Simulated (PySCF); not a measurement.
Al(H)2(iPr) (C3H9Al), SMILES C[CH](C)[AlH2].

Geometry: PBE0-D3(BJ)/def2-SVP.

All values below come from PySCF with CAM-B3LYP/def2-TZVP.

Symmetry labels are those of the subgroup Cs that the program uses (full group Cs).

Q: List the valence orbital energies around the gap with their symmetry. (An estimate is asked for; the answer gives what the named calculation found.)

A: 
| orbital | symmetry | energy (eV) |
|---|---|---|
| HOMO−7 | A' | -13.87 |
| HOMO−6 | A" | -12.75 |
| HOMO−5 | A' | -12.23 |
| HOMO−4 | A" | -12.15 |
| HOMO−3 | A" | -10.96 |
| HOMO−2 | A' | -10.85 |
| HOMO−1 | A" | -9.70 |
| HOMO | A' | -8.52 |
| LUMO | A' | -0.48 |
| LUMO+1 | A' | 1.49 |
| LUMO+2 | A' | 2.32 |
| LUMO+3 | A' | 2.63 |
